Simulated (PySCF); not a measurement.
Gas-phase reaction: CCl4 + 3 AlH(CH3)2 → 2 Al(CH3)2Cl + Al(CH3)Cl2 + C2H6

Energies from PySCF, thermal terms from the rigid-rotor harmonic-oscillator model, ideal gas at 1 bar. † marks an energy on the PBE0/def2-TZVP geometry and frequencies. MP2 and CCSD(T) freeze the core. All species are closed-shell singlets. B3LYP is the form with VWN-RPA correlation. AlH(CH3)2, Al(CH3)2Cl, Al(CH3)Cl2: computed as isolated molecules; such fragments, hydroxides, amides, oligomers or adducts are transient or little studied in the gas. MP2 isn't extrapolated to the basis-set limit. CCSD(T) isn't extrapolated to the basis-set limit.

```csv
level,"ΔH°(298 K), kJ"
B3LYP/def2-TZVP†,-930
CCSD(T)/def2-TZVPP†,(withheld)
MP2/def2-SVP†,(withheld)
PBE/def2-TZVP†,-887
PBE0/def2-QZVP†,-925
ωB97M-V/def2-TZVP†,(withheld)
```

Task: Fill in the missing entries.

Result: 
- CCSD(T)/def2-TZVPP†, ΔH°(298 K), kJ: -934
- MP2/def2-SVP†, ΔH°(298 K), kJ: -961
- ωB97M-V/def2-TZVP†, ΔH°(298 K), kJ: -924
